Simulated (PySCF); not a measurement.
C₄H₅ClSi. Atoms are numbered in the order given.

```xyz
11

C     -3.4729    -0.9365     1.0640
C     -2.6354    -1.4980     0.1751
C     -1.3323    -1.0087    -0.1178
C     -0.2089    -0.6044    -0.3843
Si     1.4608     0.0073    -0.7716
Cl     1.8845     1.6835     0.3851
H     -3.1907    -0.0447     1.6291
H     -4.4629    -1.3620     1.2437
H     -2.9486    -2.3931    -0.3762
H      2.4703    -1.0361    -0.4611
H      1.5407     0.3999    -2.2011
```
Charge 0, spin multiplicity 1.

Geometry optimised at B3LYP-D3(BJ)/def2-SVP. The structure was generated by enumeration, and PubChem lists no compound with its InChIKey, so it may never have been made.

All values below come from TDDFT-PBE0/def2-SVPD (PySCF).

Vertical excitations. The molecule is in vacuum.

| state | energy (eV) | λ (nm) | f | main pairs |
|---|---|---|---|---|
| S1 | 4.99 | 248 | 0.000 | HOMO−1→LUMO 59 %, HOMO→LUMO+1 37 % |
| S2 | 5.13 | 242 | 0.000 | HOMO→LUMO+1 58 %, HOMO−1→LUMO 39 % |
| S3 | 5.19 | 239 | 0.268 | HOMO→LUMO 79 %, HOMO−1→LUMO+1 15 % |
| S4 | 6.53 | 190 | 0.050 | HOMO−2→LUMO 90 % |
| S5 | 6.69 | 185 | 0.732 | HOMO−1→LUMO+1 62 %, HOMO→LUMO 16 % |
| S6 | 6.73 | 184 | 0.004 | HOMO−3→LUMO 89 % |
| S7 | 6.79 | 183 | 0.004 | HOMO−2→LUMO+1 88 % |
| S8 | 6.94 | 179 | 0.001 | HOMO→LUMO+2 89 % |
| S9 | 7.08 | 175 | 0.022 | HOMO−3→LUMO+1 94 % |
| S10 | 7.22 | 172 | 0.003 | HOMO→LUMO+3 88 % |
| T1 | 3.18 | 390 | 0 | HOMO→LUMO 93 % |
| T2 | 4.57 | 271 | 0 | HOMO−1→LUMO 55 %, HOMO→LUMO+1 36 % |
| T3 | 4.80 | 259 | 0 | HOMO−1→LUMO+1 80 % |
| T4 | 4.98 | 249 | 0 | HOMO→LUMO+1 56 %, HOMO−1→LUMO 40 % |
Triplets are in the Tamm–Dancoff approximation, which puts them higher than full response would, so one can lie above its singlet here.
